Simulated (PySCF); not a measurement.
Gas-phase reaction: 3 InF + 3 H₂ ⇌ 2 InH₃ + InF₃

Method: PySCF energies (xtb for GFN2) plus ideal-gas RRHO corrections (1 bar). † marks an energy on the PBE0/def2-TZVP geometry and frequencies; other levels use their own. All species are closed-shell singlets. In: scalar-relativistic def2 core potential, no spin-orbit coupling. InH₃: computed as isolated molecules; such fragments, hydroxides, amides, oligomers or adducts are transient or little studied in the gas.

r2SCAN/def2-TZVP† gives ΔH°(298 K) = 290 kJ.

**Question.** What do PBE/def2-SVP, GFN2-xTB, PBE/def2-TZVP† give?

**Answer.** PBE/def2-SVP: 310 kJ; GFN2-xTB: 651 kJ; PBE/def2-TZVP†: 337 kJ. For scale, ΔH°(298 K) is 290 kJ at this level, 272 kJ at ωB97M-V/def2-TZVP†, and runs from 229 to 651 kJ over the 18 levels computed.
